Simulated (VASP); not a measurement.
# Lattice of Li2Pt across functionals and dispersion corrections, part 2 of 3

How close do the usual functionals, with and without dispersion, come to the cell of Li2Pt? The start is a cell from a database of measured crystal structures.

VASP 6.6.1, plane waves and PAW; the level of theory is named at each step.

Still holding for the runs below: The k-mesh is coarse for a metal.

So far. Step 2 (Relaxation with PBEsol): It ends with forces that vanish by symmetry and a pressure of 0.01 GPa. The volume lies -0.8 % from that of the database's start, which holds the thermal and zero-point expansion of its experiment. The conventional cell has a = 4.219 and c = 2.598 Å.

**3. Relaxation with LDA**

This step: LDA; plane waves and PAW (Li_sv, Pt) (VASP 6.6.1).

LDA, the lowest rung, knows the local density alone.

INCAR

```
SYSTEM = Li2Pt
PREC = Accurate
ENCUT = 700
EDIFF = 1E-06
NELM = 100
ISMEAR = -1
SIGMA = 0.05
LREAL = .FALSE.
ALGO = Normal
GGA = CA
NBANDS = 14
LASPH = .TRUE.
LORBIT = 11
LWAVE = .FALSE.
LCHARG = .FALSE.
KPAR = 2
IBRION = 2
NSW = 60
ISIF = 3
EDIFFG = -0.01
```

POSCAR

```
Li2Pt
1.0
    4.1860000000      0.0000000000      0.0000000000
   -2.0930000000      3.6251823402      0.0000000000
    0.0000000000      0.0000000000      2.6610000000
Li Pt
2 1
Direct
    0.3333333333      0.6666666667      0.5000000000
    0.6666666667      0.3333333333      0.5000000000
    0.0000000000      0.0000000000      0.0000000000
```

KPOINTS

```
Automatic mesh
0
Gamma
5 5 7
0 0 0
```

Potentials, in the order of the species: Li_sv and Pt (PBE family, release 64).

On the command line:

```
$ mpirun -np 2 vasp_std
```

The program printed:

```text
[banner, memory and clock lines left out]
running    2 mpi-ranks, on    1 nodes
 distrk:  each k-point on    1 cores,    2 groups
 distr:  one band on    1 cores,    1 groups

 POSCAR found type information on POSCAR LiPt
 POSCAR found :  2 types and       3 ions
 [... a notice as in an earlier step ...]

 LDA part: xc-table for (Slater(with rela. corr.)+CA(PZ))
 , standard interpolation
 POSCAR, INCAR and KPOINTS ok, starting setup
 FFT: planning ... GRIDC
 FFT: planning ... GRID_SOFT
 FFT: planning ... GRID
 WAVECAR not read
 entering main loop
       N       E                     dE             d eps       ncg     rms          rms(c)
DAV:   1     0.853839113863E+02    0.85384E+02   -0.88807E+03   560   0.146E+03
DAV:   2    -0.670807383647E+01   -0.92092E+02   -0.83693E+02   656   0.289E+02
DAV:   3    -0.139858018734E+02   -0.72777E+01   -0.70903E+01  1084   0.532E+01
DAV:   4    -0.140878270629E+02   -0.10203E+00   -0.10185E+00   638   0.905E+00
DAV:   5    -0.140900227364E+02   -0.21957E-02   -0.21955E-02   824   0.951E-01    0.873E+00
DAV:   6    -0.134364581936E+02    0.65356E+00   -0.43822E+00   614   0.176E+01    0.321E+00
DAV:   7    -0.131373603954E+02    0.29910E+00   -0.60105E-01   608   0.686E+00    0.991E-01
DAV:   8    -0.131198818400E+02    0.17479E-01   -0.31487E-02   780   0.131E+00    0.570E-01
DAV:   9    -0.131159132864E+02    0.39686E-02   -0.13991E-02   848   0.862E-01    0.103E-01
DAV:  10    -0.131159614099E+02   -0.48123E-04   -0.39833E-04   748   0.172E-01    0.512E-02
DAV:  11    -0.131159692314E+02   -0.78215E-05   -0.39139E-05   872   0.538E-02    0.542E-03
DAV:  12    -0.131159683475E+02    0.88388E-06   -0.17764E-06   582   0.143E-02
   1 F= -.13115968E+02 E0= -.13106371E+02  d E =-.131160E+02
 curvature:   0.00 expect dE= 0.000E+00 dE for cont linesearch  0.000E+00
 trial: gam= 0.00000 g(F)=  0.167E-47 g(S)=  0.615E-01 ort = 0.000E+00 (trialstep = 0.100E+01)
 search vector abs. value=  0.615E-01
 bond charge predicted
       N       E                     dE             d eps       ncg     rms          rms(c)
DAV:   1    -0.135661914030E+02   -0.45022E+00   -0.58368E+00   560   0.225E+01    0.472E+00
DAV:   2    -0.132174159188E+02    0.34878E+00   -0.16437E+00   638   0.120E+01    0.197E+00
DAV:   3    -0.131510620725E+02    0.66354E-01   -0.13756E-01   608   0.356E+00    0.751E-01
DAV:   4    -0.131477638649E+02    0.32982E-02   -0.97567E-03   918   0.620E-01    0.257E-01
DAV:   5    -0.131479317113E+02   -0.16785E-03   -0.33868E-03   916   0.390E-01    0.708E-02
DAV:   6    -0.131479745586E+02   -0.42847E-04   -0.19081E-04   718   0.124E-01    0.160E-02
DAV:   7    -0.131479830359E+02   -0.84773E-05   -0.19535E-05   888   0.306E-02    0.648E-03
DAV:   8    -0.131479829112E+02    0.12464E-06   -0.42924E-07   446   0.667E-03
   2 F= -.13147983E+02 E0= -.13139920E+02  d E =-.320146E-01
[...]
3 F= -.13147996E+02 E0= -.13139887E+02  d E =-.320275E-01
[...]
4 F= -.13148211E+02 E0= -.13140358E+02  d E =-.215098E-03
 trial-energy change:   -0.000215  1 .order   -0.000207   -0.000270   -0.000143
 step:   1.6770(harm=  2.1227)  dis= 0.00000  next Energy=   -13.148263 (dE=-0.267E-03)
 bond charge predicted
       N       E                     dE             d eps       ncg     rms          rms(c)
DAV:   1    -0.131486935764E+02   -0.48264E-03   -0.11359E-02   596   0.957E-01    0.118E-01
DAV:   2    -0.131483339512E+02    0.35963E-03   -0.13273E-03   644   0.331E-01    0.559E-02
DAV:   3    -0.131482940746E+02    0.39877E-04   -0.85080E-05   656   0.875E-02    0.252E-02
DAV:   4    -0.131482871289E+02    0.69457E-05   -0.15055E-05   680   0.273E-02    0.507E-03
DAV:   5    -0.131482871198E+02    0.90963E-08   -0.18816E-06   522   0.109E-02
   5 F= -.13148287E+02 E0= -.13140609E+02  d E =-.291294E-03
 curvature:  -0.90 expect dE=-0.193E-04 dE for cont linesearch -0.123E-04
 trial: gam=-0.15092 g(F)=  0.137E-46 g(S)=  0.216E-04 ort = 0.612E-04 (trialstep = 0.113E+01)
 search vector abs. value=  0.928E-05
 reached required accuracy - stopping structural energy minimisation
```

Elapsed: 39 s, on 2 MPI ranks of AMD EPYC 7571, shared host; peak memory 0.29 GiB.

OUTCAR, selected parts (step 3):

```text
The static configuration has the point symmetry D_6h.

 Found     20 irreducible k-points:

   NELECT =      16.0000    total number of electrons

 E-fermi :   5.4368

 k-point     1 :       0.0000    0.0000    0.0000
  band No.  band energies     occupation
    ...
      4       0.5133      2.00000
      5       1.8131      2.00000
      6       1.8131      2.00000
      7       4.7550      2.00000
      8       4.7550      2.00000
      9       9.0642      0.00000
     10       9.0642      0.00000
     11      11.8303      0.00000
     12      11.8303      0.00000
     13      14.6737      0.00000
    ...

 k-point     2 :       0.2000   -0.0000    0.0000
  band No.  band energies     occupation
    ...
      4       0.7076      2.00000
      5       1.8459      2.00000
      6       2.0967      2.00000
      7       4.7118      2.00000
      8       4.7466      2.00000
      9       6.8883      0.00000
     10       7.6208      0.00000
     11      12.8629      0.00000
     12      13.6927      0.00000
     13      15.4513      0.00000
    ...

  Total        0.0258213      0.0258213      0.0026200      0.0000000     -0.0000000      0.0000000
  in kB        1.0731245      1.0731245      0.1088882      0.0000000     -0.0000000      0.0000000
  external PRESSURE =       0.7517124 kB  Pullay stress =       0.0000000 kB

  energy-cutoff  :      700.00
  volume of cell :       38.55
      direct lattice vectors                 reciprocal lattice vectors
     4.150305810  0.000000000  0.000000000     0.240946100  0.139110296  0.000000000
    -2.075152905  3.594270265  0.000000000     0.000000000  0.278220592  0.000000000
     0.000000000 -0.000000000  2.584323768     0.000000000 -0.000000000  0.386948420

 POSITION                                       TOTAL-FORCE (eV/Angst)
 -----------------------------------------------------------------------------------
     -0.00000      2.39618      1.29216         0.000000      0.000000     -0.000000
      2.07515      1.19809      1.29216        -0.000000     -0.000000      0.000000
      0.00000     -0.00000      0.00000         0.000000     -0.000000     -0.000000
 -----------------------------------------------------------------------------------
    total drift:                               -0.000000      0.000000     -0.000000

  FREE ENERGIE OF THE ION-ELECTRON SYSTEM (eV)
  ---------------------------------------------------
  free  energy   TOTEN  =       -13.1482871198 eV

  energy  without entropy=      -13.1329307328  energy(sigma->0) =      -13.14060893

 total charge
# of ion       s       p       d       tot
------------------------------------------
    1        2.043   0.096   0.000   2.138
    2        2.043   0.096   0.000   2.138
    3        0.791   0.379   8.193   9.363
--------------------------------------------------
tot          4.876   0.570   8.193  13.640

[... 8 parts as in an earlier step ...]

[... 5 further parts left out ...]
```

CONTCAR:

```
Li2Pt
   1.00000000000000
     4.1503058104411013    0.0000000000000000    0.0000000000000000
    -2.0751529052205506    3.5942702652755676    0.0000000000000000
     0.0000000000000000   -0.0000000000000000    2.5843237678326427
  Li              Pt
     2     1
Direct
     0.3333333332999970    0.6666666667000030    0.5000000000000000
     0.6666666667000030    0.3333333332999970    0.5000000000000000
     0.0000000000000000    0.0000000000000000    0.0000000000000000
```

The PAW data sets were made with PBE, though LDA sets exist; this is a small mismatch.

Step by step:

```csv
step,energy less that of the first step (eV),largest force (eV/Å),pressure (GPa),volume (Å³)
1,0.0000,0.0000,-4.04,40.38
2,-0.0320,0.0000,0.24,38.43
3,-0.0320,0.0000,0.13,38.46
4,-0.0322,0.0000,0.08,38.52
5,-0.0323,0.0000,0.08,38.55
```

```csv
"conventional cell, symmetrised",before,after,change
a (Å),4.186,4.150,-0.9 %
b (Å),4.186,4.150,-0.9 %
c (Å),2.661,2.584,-2.9 %
volume (Å³/atom),13.46,12.85,-4.5 %
```

Final coordinates:

```xyz
3
Lattice="4.1503 0.0000 0.0000 -2.0752 3.5943 0.0000 0.0000 0.0000 2.5843" Properties=species:S:1:pos:R:3 pbc="T T T"
Li    0.0000    2.3962    1.2922
Li    2.0752    1.1981    1.2922
Pt    0.0000    0.0000    0.0000
```

This step gave:

```yaml
free_energy_toten: -13.15 eV
energy_at_zero_smearing: -13.14 eV
fermi_energy: 5.437 eV
pressure: 0.07517 GPa
scf_cycles_over_all_ionic_steps: 35
```

It ends at 12.85 Å³/atom, -4.5 % from the start, with 0.08 GPa left. The conventional cell has a = 4.150 and c = 2.584 Å.

**4. Relaxation with PBE**

This step: PBE; plane waves and PAW (Li_sv, Pt) (VASP 6.6.1).

PBE, the usual starting point, adds the gradient of the density.

Edit INCAR of step 3 so:

```diff
@@ -9,3 +9,3 @@
 ALGO = Normal
-GGA = CA
+GGA = PE
 NBANDS = 14
```

POSCAR is that of step 3.

KPOINTS is that of step 3.

On the command line:

```
$ mpirun -np 2 vasp_std
```

The program printed:

```text
[banner, memory and clock lines left out]
running    2 mpi-ranks, on    1 nodes
[...]
LDA part: xc-table for (Slater+PW92), standard interpolation
 POSCAR, INCAR and KPOINTS ok, starting setup
[...]
entering main loop
       N       E                     dE             d eps       ncg     rms          rms(c)
DAV:   1     0.889692515667E+02    0.88969E+02   -0.89124E+03   560   0.146E+03
DAV:   2    -0.412077103917E+01   -0.93090E+02   -0.84476E+02   650   0.291E+02
DAV:   3    -0.120463666599E+02   -0.79256E+01   -0.77381E+01  1084   0.548E+01
DAV:   4    -0.121669799341E+02   -0.12061E+00   -0.12045E+00   626   0.969E+00
[...]
DAV:  10    -0.114613468877E+02   -0.47236E-04   -0.13393E-04   758   0.920E-02    0.209E-02
DAV:  11    -0.114613446295E+02    0.22581E-05   -0.25571E-05   674   0.461E-02    0.459E-03
DAV:  12    -0.114613443661E+02    0.26349E-06   -0.98453E-07   542   0.959E-03
   1 F= -.11461344E+02 E0= -.11452676E+02  d E =-.114613E+02
[... from here on, the cycles between the ionic steps are left out ...]
   2 F= -.11465544E+02 E0= -.11457060E+02  d E =-.419930E-02
   3 F= -.11466857E+02 E0= -.11458658E+02  d E =-.551313E-02
   4 F= -.11469110E+02 E0= -.11461928E+02  d E =-.225236E-02
   5 F= -.11469300E+02 E0= -.11462609E+02  d E =-.244224E-02
   6 F= -.11469299E+02 E0= -.11462576E+02  d E =-.244119E-02
   7 F= -.11469356E+02 E0= -.11462533E+02  d E =-.570067E-04
 trial-energy change:   -0.000057  1 .order   -0.000063   -0.000142    0.000016
 step:   1.1197(harm=  1.1522)  dis= 0.00000  next Energy=   -11.469357 (dE=-0.580E-04)
 reached required accuracy - stopping structural energy minimisation
```

Run time: 61 s. Hardware: 2 MPI ranks; peak memory 0.32 GiB; 2 min of CPU time.

From OUTCAR (step 4):

```text
  Total        0.0066098      0.0066098     -0.0051253      0.0000000     -0.0000000     -0.0000000
  in kB        0.2557985      0.2557985     -0.1983473      0.0000000     -0.0000000     -0.0000000
  external PRESSURE =       0.1044165 kB  Pullay stress =       0.0000000 kB

 POSITION                                       TOTAL-FORCE (eV/Angst)
 -----------------------------------------------------------------------------------
     -0.00000      2.45988      1.31672        -0.000000      0.000000      0.000000
      2.13032      1.22994      1.31672         0.000000     -0.000000     -0.000000
      2.13032      3.68982     -0.00000         0.000000      0.000000     -0.000000
 -----------------------------------------------------------------------------------
    total drift:                               -0.000000      0.000000     -0.000000

  FREE ENERGIE OF THE ION-ELECTRON SYSTEM (eV)
  ---------------------------------------------------
  free  energy   TOTEN  =       -11.4693556942 eV

  energy  without entropy=      -11.4557103181  energy(sigma->0) =      -11.46253301

[... 2 parts as in an earlier step ...]

[... 2 further parts left out ...]
[key lines of the parts left out:]
E-fermi :   5.0663
```

The steps of the relaxation:

```csv
step,energy less that of the first step (eV),largest force (eV/Å),pressure (GPa),volume (Å³)
1,0.0000,0.0000,1.13,40.38
2,-0.0042,0.0000,0.27,40.94
3,-0.0055,0.0000,-0.55,41.51
4,-0.0078,0.0000,-0.27,41.52
5,-0.0080,0.0000,-0.17,41.52
6,-0.0080,0.0000,-0.18,41.52
7,-0.0080,0.0000,0.01,41.40
```

```csv
"conventional cell, symmetrised",before,after,change
a (Å),4.186,4.261,+1.8 %
b (Å),4.186,4.261,+1.8 %
c (Å),2.661,2.633,-1.0 %
volume (Å³/atom),13.46,13.80,+2.5 %
```

Final coordinates:

```xyz
3
Lattice="4.2606 0.0000 0.0000 -2.1303 3.6898 0.0000 0.0000 0.0000 2.6334" Properties=species:S:1:pos:R:3 pbc="T T T"
Li    0.0000    2.4599    1.3167
Li    2.1303    1.2299    1.3167
Pt    0.0000    0.0000    0.0000
```

It ends at 13.80 Å³/atom, +2.5 % from the start, with 0.01 GPa left. The conventional cell has a = 4.261 and c = 2.633 Å.

**5. Relaxation with r2SCAN**

This step: r2SCAN; plane waves and PAW (Li_sv, Pt) (VASP 6.6.1).

r2SCAN adds the kinetic-energy density, costs more than a GGA and is run with LASPH.

Edit INCAR of step 4 so:

```diff
@@ -9,5 +9,5 @@
 ALGO = Normal
-GGA = PE
+METAGGA = R2SCAN
+LASPH = .TRUE.
 NBANDS = 14
-LASPH = .TRUE.
 LORBIT = 11
```

POSCAR is that of step 4.

KPOINTS is that of step 4.

On the command line:

```
$ mpirun -np 2 vasp_std
```

The program printed:

```text
[banner, memory and clock lines left out]
running    2 mpi-ranks, on    1 nodes
[...]
[... a notice as in an earlier step ...]

 LDA part: xc-table for (None), standard interpolation
 POSCAR, INCAR and KPOINTS ok, starting setup
[...]
entering main loop
       N       E                     dE             d eps       ncg     rms          rms(c)
DAV:   1     0.423402062314E+02    0.42340E+02   -0.91871E+03   560   0.151E+03
DAV:   2    -0.539594230636E+02   -0.96300E+02   -0.87295E+02   650   0.301E+02
DAV:   3    -0.624674020679E+02   -0.85080E+01   -0.82953E+01  1096   0.579E+01
DAV:   4    -0.626040900327E+02   -0.13669E+00   -0.13641E+00   626   0.106E+01
[...]
DAV:  15    -0.579059216376E+02    0.50160E-05   -0.13229E-07   388   0.343E-03    0.490E-04
DAV:  16    -0.579059227025E+02   -0.10650E-05   -0.28431E-08   346   0.129E-03    0.160E-04
DAV:  17    -0.579059232775E+02   -0.57496E-06   -0.88625E-09   334   0.641E-04
   1 F= -.57905923E+02 E0= -.57897293E+02  d E =-.579059E+02
[... from here on, the cycles between the ionic steps are left out ...]
   2 F= -.57911936E+02 E0= -.57904004E+02  d E =-.601246E-02
   3 F= -.57911962E+02 E0= -.57906194E+02  d E =-.603825E-02
   4 F= -.57912975E+02 E0= -.57906048E+02  d E =-.705137E-02
   5 F= -.57916169E+02 E0= -.57910655E+02  d E =-.319398E-02
   6 F= -.57916371E+02 E0= -.57911089E+02  d E =-.339598E-02
   7 F= -.57916462E+02 E0= -.57911625E+02  d E =-.348689E-02
   8 F= -.57916456E+02 E0= -.57911349E+02  d E =-.348095E-02
   9 F= -.57916716E+02 E0= -.57911199E+02  d E =-.260140E-03
  10 F= -.57916717E+02 E0= -.57911257E+02  d E =-.261829E-03
[...]
reached required accuracy - stopping structural energy minimisation
```

Elapsed: 7.4 min, on 2 MPI ranks; peak memory 0.33 GiB; 15 min of CPU time.

Parts of OUTCAR (step 5):

```text
  Total        0.0005914      0.0005914     -0.0190625      0.0000000      0.0000000      0.0000000
  in kB        0.0233899      0.0233899     -0.7539685      0.0000000      0.0000000      0.0000000
  external PRESSURE =      -0.2357296 kB  Pullay stress =       0.0000000 kB

 POSITION                                       TOTAL-FORCE (eV/Angst)
 -----------------------------------------------------------------------------------
     -0.00000      2.44574      1.30327        -0.000000     -0.000000      0.000000
      2.11807      1.22287      1.30327         0.000000      0.000000     -0.000000
      0.00000      0.00000      0.00000        -0.000000     -0.000000      0.000000
 -----------------------------------------------------------------------------------
    total drift:                                0.000000      0.000000     -0.000000

  FREE ENERGIE OF THE ION-ELECTRON SYSTEM (eV)
  ---------------------------------------------------
  free  energy   TOTEN  =       -57.9167174271 eV

  energy  without entropy=      -57.9057968674  energy(sigma->0) =      -57.91125715

[... 2 parts as in an earlier step ...]

[... 2 further parts left out ...]
[key lines of the parts left out:]
E-fermi :   5.2337
```

[end of part 2 of 3]

[Lines on the potential files, build, host, timing and source positions are cut from VASP's logs without a mark.]

[Logs are printed without paths, hosts, clocks, repeated set-up lines and the standing remarks that a program may print on its own settings, such as how far it seeks lower states.]

[Hosts, paths, dates, database ids (printed as entryN), source tags and the programs' standing remarks are cut or masked in the printed files.]

[A measured line is paired with the nearest computed mode of its activity, which favours agreement.]

[In band tables of VASP the shares of atoms and orbitals are scaled to a sum of 1 inside the atoms' spheres.]
